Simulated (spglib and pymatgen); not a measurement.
## YbSeClO3 in Pnma

Space group Pnma (No. 62); a = 7.4526 Å, b = 7.2437 Å, c = 8.6653 Å, α = 90.00°, β = 90.00°, γ = 90.00°

```tsv
atom	site	symmetry	x	y	z
Yb	4c	.m.	0.1100	0.7500	0.4467
Se	4c	.m.	0.2703	0.2500	0.3813
Cl	4c	.m.	0.0273	0.2500	0.8530
O	8d	1	0.1399	0.0711	0.4418
O	4c	.m.	0.2720	0.2500	0.1871
```

Generate every atomic position in the conventional cell.

24 atoms, in fractional coordinates:

| atom | x | y | z |
|---|---|---|---|
| Yb | 0.1100 | 0.7500 | 0.4467 |
| Yb | 0.3900 | 0.2500 | 0.9467 |
| Yb | 0.6100 | 0.7500 | 0.0533 |
| Yb | 0.8900 | 0.2500 | 0.5533 |
| Se | 0.2297 | 0.7500 | 0.8813 |
| Se | 0.2703 | 0.2500 | 0.3813 |
| Se | 0.7297 | 0.7500 | 0.6187 |
| Se | 0.7703 | 0.2500 | 0.1187 |
| Cl | 0.0273 | 0.2500 | 0.8530 |
| Cl | 0.4727 | 0.7500 | 0.3530 |
| Cl | 0.5273 | 0.2500 | 0.6470 |
| Cl | 0.9727 | 0.7500 | 0.1470 |
| O | 0.1399 | 0.0711 | 0.4418 |
| O | 0.1399 | 0.4289 | 0.4418 |
| O | 0.3601 | 0.5711 | 0.9418 |
| O | 0.3601 | 0.9289 | 0.9418 |
| O | 0.6399 | 0.0711 | 0.0582 |
| O | 0.6399 | 0.4289 | 0.0582 |
| O | 0.8601 | 0.5711 | 0.5582 |
| O | 0.8601 | 0.9289 | 0.5582 |
| O | 0.2280 | 0.7500 | 0.6871 |
| O | 0.2720 | 0.2500 | 0.1871 |
| O | 0.7280 | 0.7500 | 0.8129 |
| O | 0.7720 | 0.2500 | 0.3129 |

The structure is the DFT-relaxed one (GGA, GGA+U or r2SCAN) of Materials Project entry mp-672688. (spglib and pymatgen; tolerance 0.01 Å.)
